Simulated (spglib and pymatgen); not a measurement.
Film: Zn7Mo, Fm-3m (No. 225), a = b = c = 7.7077 Å, α = β = γ = 90.00°.

Substrate: Ge, Fd-3m, origin choice 1 (No. 227), a = b = c = 5.6749 Å, α = β = γ = 90.00°; face (001).

**Question.** Find a small coincidence cell for low-index faces of Zn7Mo on Ge (001), and its misfit.

**Answer.** One answer among several that fit: lattice matching after Zur and McGill, cells up to 250 Å², about 3 % in length and 1 % in angle, strain as put on the film; geometry alone, chemistry at the interface ignored.

```csv
film face,film meshes,substrate meshes,area (Å²),side 1 (Å),side 2 (Å),angle (°),strain 1 (%),strain 2 (%)
(001),5,9,144.9,12.04,12.04,90.0,-1.2,-1.2
(110),none,–,–,–,–,–,–,–
(111),none,–,–,–,–,–,–,–
(211),none,–,–,–,–,–,–,–
```

Ge: Structure: Materials Project mp-32, relaxed with DFT.

Coordinates from mp-644500 of the Materials Project (computed, not measured). By spglib and pymatgen, symprec 0.01 Å.
